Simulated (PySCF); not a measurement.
Gas-phase reaction: GaNH2 + Cl2 ⇌ GaCl2NH2

Energies from PySCF (xtb for GFN2), thermal terms from the rigid-rotor harmonic-oscillator model, ideal gas at 1 bar. † marks an energy on the PBE0/def2-TZVP geometry and frequencies; other levels use their own. All species are closed-shell singlets. Ga: all electrons, no relativistic terms. GaNH2, GaCl2NH2: computed as isolated molecules; such fragments, hydroxides, amides, oligomers or adducts are transient or little studied in the gas. The harmonic model lacks anharmonicity and excited electronic states, which grow with temperature; levels with a mode under 35 cm⁻¹ are left out. Soft modes under 120 cm⁻¹ make the harmonic entropy rough for GaCl2NH2. Warning, point group unlike the PBE0 one: GaCl2NH2 (GFN2-xTB).

ΔH° and ΔS° at 298 K: GFN2-xTB -374 kJ, -125 J/K; M06-2X/def2-TZVP† -456 kJ, -126 J/K; PBE0/def2-TZVP -435 kJ, -126 J/K; r2SCAN/def2-TZVP† -453 kJ, -126 J/K; LDA/def2-TZVP† -439 kJ, -126 J/K; ωB97M-V/def2-TZVP† -432 kJ, -126 J/K.

Task: With the heat capacities included, give log10 K (1 bar) at 500, 1000, 1800, 2000, 2500 K from GFN2-xTB, M06-2X/def2-TZVP†, PBE0/def2-TZVP, r2SCAN/def2-TZVP†, LDA/def2-TZVP†, ωB97M-V/def2-TZVP†.

Result: 
```csv
T (K),GFN2-xTB,M06-2X/def2-TZVP†,PBE0/def2-TZVP,r2SCAN/def2-TZVP†,LDA/def2-TZVP†,ωB97M-V/def2-TZVP†
500,32.6,41.1,38.9,40.8,39.3,38.6
1000,13.3,17.5,16.4,17.3,16.6,16.3
1800,4.9,7.2,6.5,7.1,6.6,6.5
2000,3.8,5.9,5.3,5.8,5.4,5.3
2500,2.0,3.6,3.2,3.5,3.2,3.1
```
